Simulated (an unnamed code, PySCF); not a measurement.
Caution: the highest occupied level lies above zero, so the state may not be bound. This singlet lies 0.92 eV below the relaxed triplet at the level frozen-core CCSD(T)/aug-cc-pVDZ // PBE0-D3(BJ)/def2-TZVPD (unnamed code).

Z-matrix (Å, degrees):
```
C
O 1 1.2210
H 1 1.1551 2 114.44
Al 1 2.1218 3 116.18 2 175.19
F 4 1.7270 1 96.31 3 70.28
```
Charge -1, spin multiplicity 1.

**Question.** What HOMO and total energy does PBE-D3(BJ)/def2-TZVPD // PBE0-D3(BJ)/def2-TZVPD in PySCF give?

**Answer.** 
```
Item                 Value
------------  ------------
HOMO               0.82 eV
total energy  -456.0235 Ha
```
